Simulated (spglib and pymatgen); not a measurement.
**BePd: one structure**

An unreduced description of a crystal follows.

```xyz
2
Lattice="2.2786 -1.3778 2.9530 3.3360 -1.9984 -0.8295 4.5782 -0.8588 1.4208" Properties=species:S:1:pos:R:3 pbc="T T T"
Be     5.3855    -3.2296     1.9279
Pd     7.6746    -3.6590     2.6383
```

### Question
What is the symmetry of this crystal? Give space group, standard cell and sites.

### Answer
Cubic, point group m-3m, Pearson symbol cP2, CsCl type structure; the primitive cell holds 2 atoms. Sites, in one of the equivalent choices of origin:

Space group Pm-3m (No. 221); a = b = c = 2.8116 Å, α = β = γ = 90.00°

```json
[
 {"atom": "Be", "site": "1a", "symmetry": "m-3m", "x": "0.0000", "y": "0.0000", "z": "0.0000"},
 {"atom": "Pd", "site": "1b", "symmetry": "m-3m", "x": "0.5000", "y": "0.5000", "z": "0.5000"}
]
```

The structure is the DFT-relaxed one (GGA, GGA+U or r2SCAN) of Materials Project entry mp-11274. By spglib and pymatgen, symprec 0.01 Å.
